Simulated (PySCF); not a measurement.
Gas-phase reaction: 2 SiH₂(NH₂)₂ + 2 SiH ⇌ H₃SiNH₂ + 3 HSiNH₂

Method: PySCF energies plus ideal-gas RRHO corrections (1 bar). † marks an energy on the PBE0/def2-TZVP geometry and frequencies; other levels use their own. MP2 and CCSD(T) freeze the core. 6-31G* has spherical d functions here. Open shells (unrestricted): SiH (multiplicity 2, electronic degeneracy 4); the rest are closed-shell singlets. Spin-orbit splitting is ignored; it lowers the true energy and changes the entropy of SiH. B3LYP is the form with VWN-RPA correlation. No R ln 2 is added for the mirror-image form of SiH₂(NH₂)₂. SiH₂(NH₂)₂, H₃SiNH₂, HSiNH₂: computed as isolated molecules; such fragments, hydroxides, amides, oligomers or adducts are transient or little studied in the gas. MP2 isn't extrapolated to the basis-set limit; its ΔH°(298 K) is -161.1 kJ in def2-SVP and -151.0 kJ in def2-TZVPP. CCSD(T) isn't extrapolated to the basis-set limit; its ΔH°(298 K) is -171.9 kJ in def2-SVP and -151.9 kJ in def2-TZVPP. The harmonic model lacks anharmonicity and excited electronic states, which grow with temperature; levels with a mode under 35 cm⁻¹ are left out. Internal rotation in SiH₂(NH₂)₂, H₃SiNH₂, HSiNH₂ is treated as a harmonic vibration of one conformer, which makes the entropy rough.

ΔH° and ΔS° at 298 K: B3LYP/6-31G* -183 kJ, 26 J/K; CCSD(T)/def2-SVP† -172 kJ, 24 J/K; HF/def2-TZVP† -48 kJ, 24 J/K; MP2/def2-SVP† -161 kJ, 24 J/K; LDA/def2-TZVP† -203 kJ, 24 J/K.

Question: With the heat capacities included, give log10 K (1 bar) at 800, 1000, 1600, 1800, 2500 K from B3LYP/6-31G*, CCSD(T)/def2-SVP†, HF/def2-TZVP†, MP2/def2-SVP†, LDA/def2-TZVP†.

Answer: 
| T (K) | B3LYP/6-31G* | CCSD(T)/def2-SVP† | HF/def2-TZVP† | MP2/def2-SVP† | LDA/def2-TZVP† |
|---|---|---|---|---|---|
| 800 | 12.9 | 12.1 | 4.0 | 11.4 | 14.2 |
| 1000 | 10.4 | 9.7 | 3.2 | 9.2 | 11.4 |
| 1600 | 6.6 | 6.1 | 2.0 | 5.8 | 7.1 |
| 1800 | 5.9 | 5.4 | 1.8 | 5.1 | 6.3 |
| 2500 | 4.2 | 3.9 | 1.3 | 3.6 | 4.5 |
